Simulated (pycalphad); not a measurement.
CALPHAD calculation (pycalphad, COST 507 light-alloy database (1999)), 1 atm. The data set is of 1999 and partly superseded.

Task: How does the equilibrium phase assembly of Al-0.48Sn-0.27Zn (at.%) change on cooling from 1100 K to 380 K?

Result: 
```
T (K)  phases above    phases below
-----  ------------  --------------
929.3        liquid    fcc + liquid
500.4  fcc + liquid  bct (Sn) + fcc
```
Changes were sought between steps of 40 K, so a narrower field can be missed.
